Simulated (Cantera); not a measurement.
Cantera with NASA thermochemical tables; ideal gases at 1 bar, condensed phases pure. Values are per mole of reaction as written; species without (g) are pure solids or liquids, kept so even where they would boil at 1 bar.

Q: Between 300 and 1673 K, where is each reaction favourable under standard conditions?
- 2 F₂(g) + 2 K₂SO₄ → 4 KF + S₂(g) + 4 O₂(g)

A: 
- 2 F₂(g) + 2 K₂SO₄ → 4 KF + S₂(g) + 4 O₂(g): ΔG° is 562 kJ at 300 K and -189 kJ at 1673 K; it changes sign between 300 and 1523 K. ΔH° is 713 kJ and ΔS° 539 J/K at 1673 K.
